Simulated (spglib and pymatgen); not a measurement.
Simulated powder pattern, Co Kα, λ = 1.79026 Å (kinematic, ideal powder, no thermal factors, no anomalous dispersion; the 14 strongest lines at most, above 1 %, up to 2θ = 90°):

| 2θ (°) | I/Imax (%) |
|---|---|
| 33.51 | 96 |
| 36.56 | 52 |
| 37.05 | 74 |
| 37.50 | 85 |
| 38.54 | 44 |
| 39.63 | 25 |
| 39.76 | 32 |
| 39.80 | 43 |
| 40.05 | 44 |
| 42.97 | 50 |
| 47.27 | 100 |
| 61.20 | 24 |
| 62.57 | 22 |
| 63.46 | 22 |

**Question.** Which structure gives this pattern?
A. Eu3(Ga2Ge3)2, C2/m (No. 12), a = 23.8479 Å, b = 4.4651 Å, c = 10.8558 Å, α = γ = 90.00°, β = 91.57°
B. EuNi9Ge4, I4/mcm (No. 140), a = b = 7.9888 Å, c = 11.8803 Å, α = β = γ = 90.00°
C. Eu(Ge3Pt)4, Im-3 (No. 204), a = b = c = 8.8179 Å, α = β = γ = 90.00°
D. LiEu2Ge3, Pnnm (No. 58), a = 10.9599 Å, b = 11.6193 Å, c = 4.4826 Å, α = β = γ = 90.00°

**Answer.** A, Eu3(Ga2Ge3)2, C2/m (No. 12), a = 23.8479 Å, b = 4.4651 Å, c = 10.8558 Å, α = γ = 90.00°, β = 91.57°

Other candidates: EuNi9Ge4, DFT-relaxed, Materials Project mp-1193573; LiEu2Ge3, DFT-relaxed, Materials Project mp-637249; Eu(Ge3Pt)4, DFT-relaxed, Materials Project mp-1184807.

The structure is the DFT-relaxed one (GGA, GGA+U or r2SCAN) of Materials Project entry mp-1193402. Worked out with spglib and pymatgen to 0.01 Å.
